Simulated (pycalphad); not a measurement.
All values are pycalphad results on the COST 507 light-alloy database (1999) (1 atm), not direct measurements. These are 1990s assessments: newer ones move some temperatures and phases. Amounts are mole fractions of atoms.

Q: Give the equilibrium state of Sn-0.67Al (at.%) at 350 K.

A: BCT_A5, fraction 0.994, with 0.08 Al at.%; FCC_A1, fraction 0.006, with >99.99 Al at.%.

FCC_A1 is fcc; BCT_A5 is bct (Sn).
